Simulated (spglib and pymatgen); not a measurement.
Total pair distribution g(r) of the ideal crystal, all pairs weighted alike, broadened by a Gaussian of σ = 0.08 Å:

```csv
r (Å),g(r)
2.3,0.00
2.4,0.04
2.5,0.87
2.6,4.25
2.7,4.72
2.8,1.52
2.9,0.88
3.0,1.14
3.1,0.79
3.2,0.13
3.3,0.00
3.4,0.00
3.5,0.00
3.6,0.00
3.7,0.03
3.8,0.43
3.9,1.25
4.0,1.05
4.1,1.79
4.2,2.75
4.3,1.99
4.4,1.53
4.5,0.87
4.6,0.93
4.7,1.47
4.8,1.76
4.9,1.81
5.0,2.24
5.1,1.65
5.2,0.51
5.3,0.36
5.4,0.17
5.5,0.31
5.6,0.75
5.7,0.49
5.8,0.20
5.9,0.13
6.0,0.48
```

**Question.** Pick the candidate that matches the pair distribution.
A) Cs2HfI6, Fm-3m (No. 225), a = b = c = 11.7955 Å, α = β = γ = 90.00°
B) CsCu2I3, Cmcm (No. 63), a = 10.4975 Å, b = 13.8334 Å, c = 6.0836 Å, α = β = γ = 90.00°
C) CsSnI3, Pm-3m (No. 221), a = b = c = 6.2862 Å, α = β = γ = 90.00°
D) Cs2CuF4, I4/mmm (No. 139), a = b = 4.3194 Å, c = 14.1265 Å, α = β = γ = 90.00°

**Answer.** B, CsCu2I3, Cmcm (No. 63), a = 10.4975 Å, b = 13.8334 Å, c = 6.0836 Å, α = β = γ = 90.00°

Other candidates: Cs2CuF4, DFT-relaxed, Materials Project mp-1025265; Cs2HfI6, DFT-relaxed, Materials Project mp-29398; CsSnI3, DFT-relaxed, Materials Project mp-614013.

Structure: Materials Project mp-23431, relaxed with DFT. By spglib and pymatgen, symprec 0.01 Å.
